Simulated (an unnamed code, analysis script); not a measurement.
**CrPdO2: E(q) by the generalised Bloch theorem**

Wanted: E(q) and the moments of CrPdO2 along a path through the zone.

Calculated with the unnamed code; PBE, PAW set soft_2.

## Step 1: Starting point

Symmetry: R-3m, No. 166, trigonal system. The conventional cell has a = 2.944 Å, b = 2.944 Å, c = 18.058 Å, α = 90.00°, β = 90.00°, γ = 120.00°. Cr has 6 O at 1.97 Å nearest. Nearest to Pd lie 2 O at 2.01 Å. Nearest to O lie 3 Cr at 1.97 Å and 1 Pd at 2.01 Å. Farther neighbours and most contacts between anions are not listed.

The cell comes from the Materials Project, a database of computed structures, and the real compound, where it exists, may take another one.

## Step 2: Starting state

First a free collinear run, to see which state the typed moments lead to.

input.yaml

```yaml
crystal:
  lattice:
    - [1.4720562901, 0.8498920953, 6.0193976397]
    - [-1.4720562901, 0.8498920953, 6.0193976397]
    - [0.0, -1.6997841907, 6.0193976397]
  atoms:
    - { symbol: Cr, position: [0.5, 0.5, 0.5], spin: 3.0 }
    - { symbol: Pd, position: [0.0, 0.0, 0.0] }
    - { symbol: O, position: [0.88867409, 0.88867409, 0.88867409] }
    - { symbol: O, position: [0.11132591, 0.11132591, 0.11132591] }
magnetization:
  spin_polarized: true
kpoints:
  mp_grid: { grid: [10, 10, 10] }
hamiltonian:
  xc: pbe
scf:
  occupations: { method: fermi_dirac, width: 0.05 }
  max_iter: 120
  convergence: { dr2_threshold: 1.0e-08 }
output:
  write_density: true
  write_potential: true
  elf: true
  volumetric_format: npy
```

Launch:

```bash
$ dft run input.yaml --threads 1 --pin off --max-ram 4096MiB --backend cpu --events-out ev --progress --plain --runs-dir out
```

Numbers of over 12 decimals in the logs are rounded to 6 here.

What it wrote:

```text
basis.fft_grid_basis auto: the FFT boxes are laid along the combinations [[1, -1, 0], [0, 1, 0], [0, -1, 1]] of the cell's own vectors, 2.944, 6.255 and 2.944 Å long. The dense box has 20×45×20 points. Along the cell's own vectors, as sized, it would have 45×45×45, 5.06 times as many. Of the 12 symmetry operations that the crystal satisfies within crystal.symmetry.tolerance (time reversal apart; of a slab, those that [...]
Engine: dft, aarch64-unknown-linux-gnu
Pseudopotentials: kind: paw
Pseudopotential: Cr, paw, valence charge 14, recommended cutoff 420 eV (normal), Cr.paw
Pseudopotential: Pd, paw, valence charge 18, recommended cutoff 420 eV (normal), Pd.paw
Pseudopotential: O, paw, valence charge 6, recommended cutoff 420 eV (normal), O.paw
Functional definition: PBE
  parameter kappa = 0.804
  parameter beta = 0.066725
  exchange = pbe_x(kappa = kappa, mu = beta*pi^2/3)
  correlation = pbe_c(beta = beta)
Crystal: 4 atoms, lattice volume = 45.185 Å³
Basis set: ecut = 420 eV, 885 PW (Γ), FFT grids on a1−a2, a2, −a2+a3
Bands: 29, of which v1, the nominal top of the filled ones, is band 22 counted from 1 (21 counted from 0)
Symmetry: 12 space group operations
Space group: R-3m (ITA 166), of the structure as read, at distance tolerance 3.6e-5 Å
Magnetic group: BNS 166.97 (UNI 1327), of the structure as read, at distance tolerance 3.6e-5 Å
k-points: 116 of 1000
Non-local potential: Cr, projectors of the file, l = 0: 3, l = 1: 2, l = 2: 3, l = 3: 1
Non-local potential: Pd, projectors of the file, l = 0: 2, l = 1: 2, l = 2: 2, l = 3: 1
Non-local potential: O, projectors of the file, l = 0: 2, l = 1: 2, l = 2: 1
PAW form: soft (Blöchl's): semilocal exchange-correlation on the pseudo side does not see the compensation charge
PAW one-centre angular grid: Cr, 590 points (default); XC on 64 Gauss nodes
PAW one-centre angular grid: Pd, 590 points (default); XC on 64 Gauss nodes
PAW one-centre angular grid: O, 110 points (default); XC on 64 Gauss nodes
Initial density: superposition of atomic densities (chi_scale 0.1, normalization cell, long waves kept (reshape's long-wave potential 0.23 eV rms))
Starting moments: Σ|m| = 3 μB on 1 of 4 sites
Initial wavefunctions: pseudopotential atomic-orbital guess
Functional: x = pbe(κ = 0.804, μ = 0.219515), c = pbe(β = 0.066725)
SCF iter   1: F=—  HF=-11487.034969 eV  |F-HF|=—  |Δ(HF+E_count)|=         —  Δρ=7.10e-2 (↑7.10e-2 ↓5.63e-2)  dr2=6.90e0  dr2_m=3.01e-1  M=2.754 μB ∫|m|=2.998 μB  β_m=0.30  ethr=3.10e-3  ⟨swp⟩=5.6  Hψ=24018  notcnv=0
Mixer restart at iter 1: flushing history
preconditioner: auto → Kerker (q_TF=auto, 2.716 Å⁻¹)  [metal: Δε(μ)=0.041 eV  Ē_g=10.440 eV  σ=0.050 eV  W_gap=0.20  n_scr=16 (ndim 8)  ℏωp=29.2 eV  f_vac=0.000  D(μ)=1.26/eV (n_scr^D=4)]
spin=Collinear: Kerker preconditioning applied to the charge; magnetization (m = ρ↑ − ρ↓) channel mixes plain (no charge-response kernel on spin).
SCF iter   2: F=—  HF=-11486.204213 eV  |F-HF|=—  |Δ(HF+E_count)|=   8.31e-1  Δρ=4.04e-2 (↑4.04e-2 ↓3.54e-2)  dr2=1.40e0  dr2_m=1.78e-1  M=2.832 μB ∫|m|=3.031 μB  β_m=0.45  ethr=3.10e-3  ⟨swp⟩=2.0  Hψ=11329  notcnv=0  defer=189
SCF iter   3: F=—  HF=-11485.935063 eV  |F-HF|=—  |Δ(HF+E_count)|=   2.69e-1  Δρ=1.42e-2 (↑1.42e-2 ↓1.36e-2)  dr2=1.61e-1  dr2_m=2.34e-2  M=2.816 μB ∫|m|=2.992 μB  β_m=0.58  ethr=3.10e-3  ⟨swp⟩=2.0  Hψ=9554  notcnv=0  defer=277
SCF iter   4: F=—  HF=-11485.923653 eV  |F-HF|=—  |Δ(HF+E_count)|=   1.14e-2  Δρ=4.83e-3 (↑4.83e-3 ↓2.75e-3)  dr2=1.67e-2  dr2_m=1.07e-3  M=2.796 μB ∫|m|=2.945 μB  β_m=0.75  ethr=3.66e-4  ⟨swp⟩=2.6  Hψ=12119  notcnv=0  defer=309
SCF iter   5: F=—  HF=-11485.925683 eV  |F-HF|=—  |Δ(HF+E_count)|=   2.03e-3  Δρ=2.08e-3 (↑2.08e-3 ↓1.31e-3)  dr2=2.01e-3  dr2_m=3.90e-4  M=2.808 μB ∫|m|=2.952 μB  β_m=0.68  ethr=3.79e-5  ⟨swp⟩=2.3  Hψ=12603  notcnv=0  defer=311
SCF iter   6: F=—  HF=-11485.925290 eV  |F-HF|=—  |Δ(HF+E_count)|=   3.93e-4  Δρ=6.64e-4 (↑6.64e-4 ↓4.76e-4)  dr2=2.46e-4  dr2_m=6.50e-5  M=2.809 μB ∫|m|=2.950 μB  β_m=0.84  ethr=4.57e-6  ⟨swp⟩=2.0  Hψ=11761  notcnv=0  defer=313
SCF iter   7: F=—  HF=-11485.925437 eV  |F-HF|=—  |Δ(HF+E_count)|=   1.47e-4  Δρ=2.78e-4 (↑2.78e-4 ↓2.78e-4)  dr2=1.43e-4  dr2_m=6.66e-7  M=2.810 μB ∫|m|=2.950 μB  β_m=0.87  ethr=5.60e-7  ⟨swp⟩=2.3  Hψ=10084  notcnv=0  defer=314
SCF iter   8: F=—  HF=-11485.925436 eV  |F-HF|=—  |Δ(HF+E_count)|=   8.16e-7  Δρ=9.41e-5 (↑8.27e-5 ↓9.41e-5)  dr2=2.45e-5  dr2_m=1.34e-7  M=2.810 μB ∫|m|=2.950 μB  β_m=0.93  ethr=3.26e-7  ⟨swp⟩=2.1  Hψ=8898  notcnv=0  defer=314
SCF iter   9: F=—  HF=-11485.925437 eV  |F-HF|=—  |Δ(HF+E_count)|=   7.71e-7  Δρ=7.23e-5 (↑7.23e-5 ↓2.88e-5)  dr2=2.75e-6  dr2_m=5.21e-7  M=2.810 μB ∫|m|=2.949 μB  β_m=0.97  ethr=5.57e-8  ⟨swp⟩=2.1  Hψ=8866  notcnv=0  defer=314
SCF iter  10: F=—  HF=-11485.925437 eV  |F-HF|=—  |Δ(HF+E_count)|=   2.29e-7  Δρ=1.23e-5 (↑1.23e-5 ↓1.02e-5)  dr2=1.87e-7  dr2_m=5.45e-9  M=2.810 μB ∫|m|=2.949 μB  β_m=0.98  ethr=6.25e-9  ⟨swp⟩=2.4  Hψ=10973  notcnv=0  defer=314
SCF iter  11: F=—  HF=-11485.925437 eV  |F-HF|=—  |Δ(HF+E_count)|=   7.25e-8  Δρ=3.56e-6 (↑3.13e-6 ↓3.56e-6)  dr2=2.32e-8  dr2_m=9.09e-11  M=2.810 μB ∫|m|=2.949 μB  β_m=0.92  ethr=4.25e-10  ⟨swp⟩=2.0  Hψ=10820  notcnv=0  defer=314
SCF iter  12: F=-11485.925437 eV  HF=-11485.925437 eV  |F-HF|=7.45e-9  |Δ(HF+E_count)|=  3.51e-10  Δρ=2.94e-6 (↑2.94e-6 ↓1.09e-6)  dr2=9.58e-9  dr2_m=4.76e-10  M=2.810 μB ∫|m|=2.949 μB  ethr=2.27e-11  ⟨swp⟩=5.7  Hψ=22378  notcnv=0
SCF 1 converged in 12 iterations: F = -11485.925437 eV  dr2 = 9.58e-9
  greatest PAW one-centre occupation: 1.000 electrons in one spin orbital (limit 2), on the Cr atom at site 0 (counted from 0), in its partial waves of l = 0
SCF converged after 12 iterations
Magnetization: 2.8097 μB (23.4049 up, 20.5951 down)
Absolute magnetization: 2.9505 μB (∫|ρ↑−ρ↓|, with the PAW one-centre terms)
Spin contamination: 0.1281 ħ² per cell (⟨S²⟩ above its minimum at these occupations)
Per-site moments (μB) at R_I (Å): [(2.308700, 0.813365), (-0.020568, 0.829267), (0.00650908, 0.813365), (0.00650908, 0.813365)]
Free energy (F): -11485.925437 eV
Harris-Foulkes:  -11485.925437 eV  (|F-HF|=7.45e-9)
Internal energy: -11485.915189 eV  (E = F + TS)
E sigma→0 (E₀):  -11485.920313 eV
Entropy (-TS):   -0.010248 eV (-2.562 meV/atom)
Fermi energy:    13.733284 eV
--- Per-component energies (eV) ---
  E_band       = -428.303002
  E_kinetic    = 1204.114853
  E_local      = -4202.442905  (includes V_loc(G=0)·N_el)
  E_nonlocal   = 395.515436
  E_hartree    = 1695.060163
  E_xc         = -453.638465
  E_vxc        = -575.064978  (∫ρ·V_xc dr)
  E_paw        = -5262.701134  (= ΣΔE_a)
  E_vpaw       = -640.550616  (= ΣTr[D̂ρ^β])
  E_aug_tail   = 0.005635  (compensation charges beyond the density's cutoff)
  E_ewald      = -4861.828773
  E_smearing   = -0.010248  (= −TS)
  E_closure    = -0.000000  (closes the sum)
  Σ components = -11485.925437   (vs F -11485.925437, Δ=0.00e0)
--- Band table (eV; the first three rows and the last of 232) ---
  k-point 0 ↑: bands = [... 18 lower, 11.4593, 12.1323, 12.1323, 12.6166, 12.6166, 13.0129, 16.5467, 16.7808, ... 3 higher]
  k-point 1 ↑: bands = [... 18 lower, 11.6247, 12.0366, 12.1436, 12.7118, 12.8449, 13.0510, 16.4970, 16.7179, ... 3 higher]
  k-point 2 ↑: bands = [... 18 lower, 11.8221, 12.0345, 12.1685, 12.8219, 13.2001, 13.2208, 16.1039, 16.5837, ... 3 higher]
  k-point 115 ↓: bands = [... 18 lower, 11.4358, 13.0055, 13.0055, 15.4177, 15.4177, 16.3394, 17.7797, 17.8237, ... 3 higher]
```

Wall time 20 s (1 thread of Arm Neoverse V2, shared host); peak memory 0.49 GiB.

Spin moment in the atom's sphere by atom:

```
atom  spin moment in the atom's sphere (μB)
 Cr1                                   2.31
 Pd2                                  -0.02
  O3                                   0.01
  O4                                   0.01
```

Tables count atoms from 1; parts of the log count from 0.

The run ends ferromagnetic, with a net moment of 2.81 μB a cell. With one Cr atom carrying the moment, parallel order of its images is forced by the cell, not found.

Spin density in the ac plane of the conventional cell at fractional y = 0.000, with atoms of Cr and Pd and O within 0.2 Å of it.

Ten even steps from '0' (0.0 e/Å³) to '9' (2.8 e/Å³), each cell a mean:
```
00000000000000
00000000000000
00000000000000
00000000000000
00000000000000
00000000000000
00000000000000
00000000000000
00000000000000
00000000000000
00000000000000
97310000000248
75210000000135
00000000000000
00000000000000
00000000000000
00000000000000
00000000000000
00000000000000
00000000000000
00000000000000
00000000000000
00000000000000
00000000000000
```
Columns run along a (2.9 Å), rows up along c (18.1 Å), edges of the conventional cell, whose origin can differ from the input's. Atoms in or near the plane, at fractional coordinates: Cr at (0.00, 0.50), Pd at (0.00, 0.00), O at (0.00, 0.89), O at (0.00, 0.11).

Valence density in the ac plane of the conventional cell at fractional y = 0.000, with atoms of Cr and Pd and O within 0.2 Å of it. It is the smooth field of the valence electrons, not physical close to the nuclei.

Ten steps, logarithmic in the rise over the least value, from '0' (0 e/Å³) to '9' (14 e/Å³), each cell a mean:
```
88764211124688
54421100012345
88653211123578
55432233322345
00112333322110
00011233321000
00001111111000
11122344432111
01112334332110
00001111111000
33222233322223
99853222223689
98753222223578
11112222221111
00001111111000
11122344432111
00112334332110
00001111110000
00012233321100
11112233322111
66543222223456
87643110123567
54431100012344
99864211135789
```
Columns run along a (2.9 Å), rows up along c (18.1 Å), edges of the conventional cell, whose origin can differ from the input's. Atoms in or near the plane, at fractional coordinates: Cr at (0.00, 0.50), Pd at (0.00, 0.00), O at (0.00, 0.89), O at (0.00, 0.11).

ELF in the ac plane of the conventional cell at fractional y = 0.000, with atoms of Cr and Pd and O within 0.2 Å of it. It is the smooth field of the valence electrons, not physical close to the nuclei.

Ten even steps from '_' (0.02) to '@' (0.83), each cell a mean:
```
====++==--::......::--++++==
++++++==::..______..--==++++
**##@@@@**--..__..--##@@%%##
******==::....::....--++****
______..::::------::....____
______..--++******==--..____
________....::::::....______
......::::----==----::::....
........::--------::::......
________..::::::::....______
::::....--++**##**++::....::
@@@@##==::::::--::..::++##@@
%%##++--::::--==--::::--**%%
........--++******++--......
________....::::::....______
......::::----==----::::....
........::--------::::......
________..::::::::::..______
______..--++******++--..____
..........::::::::..........
######**--........::==**####
**##@@%%**--..__..--##@@%%##
======--::..______..::--====
====++++--::....::::==++++==
```
Columns run along a (2.9 Å), rows up along c (18.1 Å), edges of the conventional cell, whose origin can differ from the input's. Atoms in or near the plane, at fractional coordinates: Cr at (0.00, 0.50), Pd at (0.00, 0.00), O at (0.00, 0.89), O at (0.00, 0.11).

## Step 3: The same state on a denser mesh

Levels at the Fermi energy are partly filled, so moments and energy differences can hang on the k-mesh, and the state is solved again on a denser one.

input.yaml, the sections that differ from step 2:

```yaml
crystal:
  lattice:
    - [1.4720562901, 0.8498920953, 6.0193976397]
    - [-1.4720562901, 0.8498920953, 6.0193976397]
    - [0.0, -1.6997841907, 6.0193976397]
  atoms:
    - { symbol: Cr, position: [0.5, 0.5, 0.5], spin: 2.31 }
    - { symbol: Pd, position: [0.0, 0.0, 0.0] }
    - { symbol: O, position: [0.88867409, 0.88867409, 0.88867409] }
    - { symbol: O, position: [0.11132591, 0.11132591, 0.11132591] }
kpoints:
  mp_grid: { grid: [15, 15, 15] }
basis:
  ecutwfc: 420.0
checkpoint:
  read: start
  write: ck
  compress: false
  write_wavefunctions: false
  write_every: 100000
# magnetization, hamiltonian, scf: as in step 2
# output: removed
```

Launch:

```bash
$ dft run input.yaml --threads 4 --pin off --max-ram 16384MiB --backend cpu --events-out ev --progress --plain --runs-dir out
```

What it wrote:

```text
[...]
Absolute magnetization: 2.9432 μB (∫|ρ↑−ρ↓|, with the PAW one-centre terms)
[...]
Per-site moments (μB) at R_I (Å): [(2.312123, 0.813365), (0.013024, 0.829267), (0.00832082, 0.813365), (0.00832082, 0.813365)]
Free energy (F): -11485.931514 eV
[...]
Internal energy: -11485.921467 eV  (E = F + TS)
E sigma→0 (E₀):  -11485.926491 eV
Entropy (-TS):   -0.010047 eV (-2.512 meV/atom)
Fermi energy:    13.728695 eV
[...]
[key lines of the parts left out:]
SCF converged after 9 iterations
Magnetization: 2.8650 μB (23.4325 up, 20.5675 down)
```

Wall time 9.3 s (4 threads); peak memory 0.79 GiB.

Spin moment in the atom's sphere by atom:

```
atom  spin moment in the atom's sphere (μB)
 Cr1                                   2.31
 Pd2                                   0.01
  O3                                   0.01
  O4                                   0.01
```

The run ends ferromagnetic, with a net moment of 2.87 μB a cell, against 2.81 μB on the first mesh.

Each spiral starts from these moments, tilted 90° from the rotation axis z (a flat spiral); sizes are free, while the program holds flat spirals in their plane. Spin–orbit coupling is switched off, so the energy does not depend on how the axis lies in the crystal. The folder named start holds the saved collinear state, from which each run begins.

The runs on spinors take the mesh 16×16×16.

## Step 4: q = (0, 0, 0)

The reference is the same input at q = 0, so that basis and exchange-correlation form match those at other q. Every q is chosen so that q/2 is a mesh vector: every spiral then samples the k-points of q = 0, and much mesh noise cancels.

input.yaml, the sections that differ from step 3:

```yaml
crystal:
  lattice:
    - [1.4720562901, 0.8498920953, 6.0193976397]
    - [-1.4720562901, 0.8498920953, 6.0193976397]
    - [0.0, -1.6997841907, 6.0193976397]
  atoms:
    - { symbol: Cr, position: [0.5, 0.5, 0.5], spin: 2.31, spin_axis: [1.0, 0.0, 0.0] }
    - { symbol: Pd, position: [0.0, 0.0, 0.0] }
    - { symbol: O, position: [0.88867409, 0.88867409, 0.88867409] }
    - { symbol: O, position: [0.11132591, 0.11132591, 0.11132591] }
kpoints:
  mp_grid: { grid: [16, 16, 16] }
magnetization:
  noncollinear: true
  spin_spiral: { q: [0.0, 0.0, 0.0] }
checkpoint:
  read: start
# hamiltonian, scf, basis: as in step 3
```

Launch:

```bash
$ dft run input.yaml --threads 1 --pin off --max-ram 4096MiB --backend cpu --events-out ev --progress --plain --runs-dir out
```

What it wrote:

```text
Warning: checkpoint.read: spin treatment differs: saved collinear, current noncollinear; the saved charge density seeds this run and the saved magnetisation is carried along the axis that this deck's starting moments share; the saved density holds an absolute magnetisation of 2.9e0 μB; saved orbitals and DFT+U occupations are not carried; the saved PAW projector densities are carried along that axis
Warning: checkpoint.read: magnetization.spin_spiral differs: saved none, current q = [0, 0, 0]; the saved state is no spin spiral's: the SCF starts from none of its orbitals and from its density, each atom's moment turned about z as a whole to its place on this deck's spiral. A spiral's own state at q: [0, 0, 0] serves better
[...]
Crystal: 4 atoms, lattice volume = 45.185 Å³
Basis set: ecut = 420 eV, 885 PW (Γ), FFT grids on a1−a2, a2, −a2+a3
Bands: 54, of which v1, the nominal top of the filled ones, is band 44 counted from 1 (43 counted from 0)
Symmetry: 12 space group operations
k-points: 417 of 4096
Spin spiral: q = (0, 0, 0) of the reciprocal vectors; moments are told in the frame that turns with it, a site's in that at the site
[...]
SCF iter   1: F=—  HF=-11485.934301 eV  |F-HF|=—  |Δ(HF+E_count)|=         —  Δρ=2.56e-3  dr2=2.09e-4  dr2_m=6.80e-4  ethr=4.72e-7  |M|=2.90e0 ∫|m|=2.96e0 μB  |m|>n=0.0e0 m-floor=0.0e0 τ_xc=1.5e-15 mc-row=0.0e0  β_m=0.30  ⟨swp⟩=3.0  Hψ=129845  notcnv=0
[...]
spin=Noncollinear: Kerker preconditioning applied to the charge; magnetization (m_x, m_y, m_z) channels mix plain (no charge-response kernel on spin).
SCF iter   2: F=—  HF=-11485.934425 eV  |F-HF|=—  |Δ(HF+E_count)|=   1.24e-4  Δρ=2.00e-3  dr2=7.56e-5  dr2_m=4.15e-4  ethr=4.72e-7  |M|=2.91e0 ∫|m|=2.96e0 μB  |m|>n=0.0e0 m-floor=0.0e0 τ_xc=4.5e-9 mc-row=0.0e0  β_m=0.65  ⟨swp⟩=1.0  Hψ=22518  notcnv=0
[...]
SCF iter   8: F=-11485.934620 eV  HF=-11485.934620 eV  |F-HF|=9.17e-10  |Δ(HF+E_count)|=   1.36e-8  Δρ=2.15e-6  dr2=4.69e-10  dr2_m=4.79e-10  ethr=2.27e-11  |M|=2.92e0 ∫|m|=2.97e0 μB  |m|>n=0.0e0 m-floor=0.0e0 τ_xc=1.2e-9 mc-row=0.0e0  ⟨swp⟩=2.0  Hψ=61550  notcnv=0
SCF 1 converged in 8 iterations: F = -11485.934620 eV  dr2 = 4.69e-10
[...]
SCF converged after 8 iterations
Magnetization: |M| = 2.9152 μB,  M = (+2.9152, -0.0000, +0.0000) μB
Absolute magnetization: 2.9705 μB (∫|m|, with the PAW one-centre terms)
  site 0: m = (+2.3130, -0.0000, +0.0000) μB, |m| = 2.3130 μB  (R = 0.81 Å)
  site 1: m = (+0.0456, +0.0000, +0.0000) μB, |m| = 0.0456 μB  (R = 0.83 Å)
  site 2: m = (+0.0100, -0.0000, +0.0000) μB, |m| = 0.0100 μB  (R = 0.81 Å)
  site 3: m = (+0.0100, -0.0000, +0.0000) μB, |m| = 0.0100 μB  (R = 0.81 Å)
Free energy (F): -11485.934620 eV
[...]
Internal energy: -11485.925590 eV  (E = F + TS)
E sigma→0 (E₀):  -11485.930105 eV
Entropy (-TS):   -0.009030 eV (-2.257 meV/atom)
Fermi energy:    13.698013 eV
[...]
```

It took 3.9 min on 1 thread; peak memory 1.5 GiB.

The largest moment is 2.31 μB, against 2.31 μB in the collinear run.

## Step 5: q = (0.25, 0.25, 0.25)

Only q changes. The cell stays that of the crystal, since the generalised Bloch theorem carries the rotation from cell to cell.

Edit input.yaml of step 4 so:

```diff
@@ -22,3 +22,3 @@
   noncollinear: true
-  spin_spiral: { q: [0.0, 0.0, 0.0] }
+  spin_spiral: { q: [0.25, 0.25, 0.25] }
 checkpoint:
```

What it wrote:

```text
[...]
Crystal: 4 atoms, lattice volume = 45.185 Å³
Basis set: ecut = 420 eV, 885 PW (Γ), FFT grids on a1−a2, a2, −a2+a3
Bands: 54, of which v1, the nominal top of the filled ones, is band 44 counted from 1 (43 counted from 0)
Symmetry: 6 space group operations
k-points: 417 of 4096
[...]
SCF iter   8: F=-11485.942912 eV  HF=-11485.942912 eV  |F-HF|=2.22e-10  |Δ(HF+E_count)|=   8.24e-8  Δρ=4.65e-6  dr2=6.82e-9  dr2_m=1.47e-9  ethr=2.27e-11  |M|=2.85e0 ∫|m|=2.94e0 μB  |m|>n=0.0e0 m-floor=0.0e0 τ_xc=5.5e-3 mc-row=0.0e0  ⟨swp⟩=2.6  Hψ=64365  notcnv=0
SCF 1 converged in 8 iterations: F = -11485.942912 eV  dr2 = 6.82e-9
[...]
SCF converged after 8 iterations
Magnetization: |M| = 2.8534 μB,  M = (+2.8534, -0.0000, +0.0000) μB
Absolute magnetization: 2.9437 μB (∫|m|, with the PAW one-centre terms)
  site 0: m = (+2.3043, -0.0000, +0.0000) μB, |m| = 2.3043 μB  (R = 0.81 Å)
  site 1: m = (+0.0305, -0.0000, +0.0000) μB, |m| = 0.0305 μB  (R = 0.83 Å)
  site 2: m = (+0.0032, +0.0087, +0.0000) μB, |m| = 0.0093 μB  (R = 0.81 Å)
  site 3: m = (+0.0032, -0.0087, +0.0000) μB, |m| = 0.0093 μB  (R = 0.81 Å)
Free energy (F): -11485.942912 eV
[...]
Internal energy: -11485.936562 eV  (E = F + TS)
E sigma→0 (E₀):  -11485.939737 eV
Entropy (-TS):   -0.006349 eV (-1.587 meV/atom)
Fermi energy:    13.708380 eV
[...]
```

Wall time 3.9 min (1 thread); peak memory 1.6 GiB.

The energy of the cell lies 8.29 meV below that at q = 0, and the largest moment is 2.30 μB against 2.31 μB.

[end of part 1 of 2]

[Logs and program files are shortened in this print: banners, set-up blocks, solver, clock and traceback lines can be left out without a mark of their own.]

[Logs are printed without paths, hosts, clocks, repeated set-up lines and the standing remarks that a program may print on its own settings, such as how far it seeks lower states.]

[Hosts, paths, dates, database ids (printed as entryN), source tags and the programs' standing remarks are cut or masked in the printed files.]
